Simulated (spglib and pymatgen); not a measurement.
Space group P-1 (No. 2); a = 5.328 Å, b = 5.341 Å, c = 9.623 Å, α = 79.82°, β = 84.10°, γ = 60.14°

```json
[
 {"atom": "Mg", "site": "1a", "symmetry": "-1", "x": "0.0000", "y": "0.0000", "z": "0.0000"},
 {"atom": "Mg", "site": "2i", "symmetry": "1", "x": "0.6671", "y": "0.6662", "z": "0.0001"},
 {"atom": "Si", "site": "2i", "symmetry": "1", "x": "0.0111", "y": "0.7538", "z": "0.7090"},
 {"atom": "Si", "site": "2i", "symmetry": "1", "x": "0.3225", "y": "0.5796", "z": "0.2908"},
 {"atom": "H", "site": "2i", "symmetry": "1", "x": "0.3388", "y": "0.0615", "z": "0.7866"},
 {"atom": "O", "site": "2i", "symmetry": "1", "x": "0.3288", "y": "0.6302", "z": "0.1178"},
 {"atom": "O", "site": "2i", "symmetry": "1", "x": "0.3382", "y": "0.0331", "z": "0.8890"},
 {"atom": "O", "site": "2i", "symmetry": "1", "x": "0.9944", "y": "0.2983", "z": "0.1181"},
 {"atom": "O", "site": "2i", "symmetry": "1", "x": "0.1323", "y": "0.8956", "z": "0.3483"},
 {"atom": "O", "site": "2i", "symmetry": "1", "x": "0.1740", "y": "0.3748", "z": "0.3500"},
 {"atom": "O", "site": "2i", "symmetry": "1", "x": "0.6535", "y": "0.4172", "z": "0.3498"}
]
```

List the strongest reflections for Cu Kα radiation (λ = 1.54184 Å).

Simulated powder pattern, Cu Kα, λ = 1.54184 Å (kinematic, ideal powder, no thermal factors, no anomalous dispersion; the 30 strongest lines at most, above 1 %, up to 2θ = 90°):

| 2θ (°) | d (Å) | I/Imax (%) | hkl |
|---|---|---|---|
| 9.34 | 9.470 | 100 | (001) |
| 18.74 | 4.735 | 13 | (002) |
| 19.21 | 4.620 | 12 | (100) |
| 19.37 | 4.583 | 24 | (010) |
| 19.48 | 4.556 | 31 | (110) |
| 20.22 | 4.393 | 17 | (111) |
| 21.25 | 4.181 | 27 | (101) |
| 22.75 | 3.908 | 17 | (0 -1 1) |
| 25.00 | 3.562 | 17 | (012) |
| 27.20 | 3.279 | 13 | (-1 0 2) |
| 28.27 | 3.157 | 63 | (003) |
| 29.32 | 3.046 | 9.2 | (1 1 -2) |
| 34.11 | 2.629 | 9.5 | (120) |
| 34.18 | 2.623 | 9.1 | (211) |
| 34.26 | 2.617 | 11 | (-1 1 1) |
| 35.67 | 2.517 | 32 | (1 -1 1) |
| 36.03 | 2.493 | 32 | (122) |
| 36.14 | 2.486 | 32 | (2 1 -1) |
| 40.04 | 2.252 | 12 | (1 -1 2) |
| 40.59 | 2.222 | 10 | (123) |
| 40.71 | 2.216 | 9.9 | (2 1 -2) |
| 53.66 | 1.708 | 8.9 | (1 -1 4) |
| 54.47 | 1.684 | 9.4 | (125) |
| 54.60 | 1.681 | 9.5 | (2 1 -4) |
| 59.91 | 1.544 | 11 | (031) |
| 60.08 | 1.540 | 11 | (300) |
| 60.13 | 1.539 | 11 | (331) |
| 65.63 | 1.423 | 11 | (216) |
| 65.66 | 1.422 | 11 | (1 2 -5) |
| 66.56 | 1.405 | 11 | (-1 1 6) |

Coordinates from mp-696497 of the Materials Project (computed, not measured). Analysis: spglib and pymatgen, 0.01 Å.
